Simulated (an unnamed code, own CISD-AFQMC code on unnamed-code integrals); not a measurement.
HBCl, SMILES `[BH-]Cl` (excited triplet) (charge -1, multiplicity 3). This triplet is an excited state, 0.53 eV above the relaxed singlet at the level composite: frozen-core CCSD(T) with HF/aug-cc-pVQZ and the correlation energy extrapolated as X^-3 from aug-cc-pVTZ and aug-cc-pVQZ, plus CCSDT(Q) minus CCSD(T) in aug-cc-pVDZ // PBE0-D3(BJ)/def2-TZVPD (unnamed code).

Z-matrix (Å, degrees):
```
B
H 1 1.2059
Cl 1 1.8449 2 120.19
```
Charge -1, spin multiplicity 3.

Frozen-core energies in aug-cc-pVDZ from the unnamed code at a geometry from PBE0-D3(BJ)/def2-TZVPD; the HF reference has <S^2> = 2.01 and the T1 diagnostic is 0.019.

```json
[
 {"level": "HF", "energy (Ha)": "-484.72884"},
 {"level": "MP2", "energy (Ha)": "-484.95188"},
 {"level": "CCSD", "energy (Ha)": "-484.97686"},
 {"level": "CCSD(T)", "energy (Ha)": "-484.98436"}
]
```

### Question
Estimate the energies of CCSDT, phaseless AFQMC, CISD trial (own CISD-AFQMC code on the unnamed code integrals; ±0.16 mHa) and CCSDT(Q), and give each level's difference from CCSDT(Q).

### Answer

| level | energy (Ha) | difference from CCSDT(Q) (mHa) |
|---|---|---|
| MP2 | -484.95188 | 33.87 |
| CCSD | -484.97686 | 8.89 |
| CCSD(T) | -484.98436 | 1.39 |
| CCSDT | -484.98524 | 0.51 |
| phaseless AFQMC, CISD trial (own CISD-AFQMC code on the unnamed code integrals; ±0.16 mHa) | -484.98544 | 0.30 |
| CCSDT(Q) | -484.98575 | 0.00 |
